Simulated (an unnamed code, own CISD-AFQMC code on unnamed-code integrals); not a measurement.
HBO, SMILES `B=O` (excited triplet) (charge 0, multiplicity 3). This triplet is an excited state, 5.04 eV above the relaxed singlet at the level composite: frozen-core CCSD(T) with HF/cc-pV5Z and the correlation energy extrapolated as X^-3 from cc-pVQZ and cc-pV5Z, plus CCSDT(Q) minus CCSD(T) in cc-pVTZ // B3LYP-D3(BJ)/def2-TZVP (unnamed code).

Cartesian coordinates (Å):
SMILES: B=O
```xyz
3

B     -0.0640     0.5026     0.0000
O      1.0661    -0.2214     0.0000
H     -1.0021    -0.2812     0.0000
```
Charge 0, spin multiplicity 3.

Frozen-core energies in cc-pVTZ from the unnamed code at a geometry from B3LYP-D3(BJ)/def2-TZVP; the HF reference has <S^2> = 2.01 and the T1 diagnostic is 0.032.

```tsv
level	energy (Ha)	difference from CCSDT(Q) (mHa)
HF	-100.07735	295.68
MP2	-100.33672	36.31
CCSD	-100.36107	11.96
CCSD(T)	-100.37105	1.98
CCSDT	-100.37250	0.53
phaseless AFQMC, CISD trial (own CISD-AFQMC code on the unnamed code integrals; ±0.25 mHa)	-100.37211	0.92
CCSDT(Q)	-100.37303	0.00
```
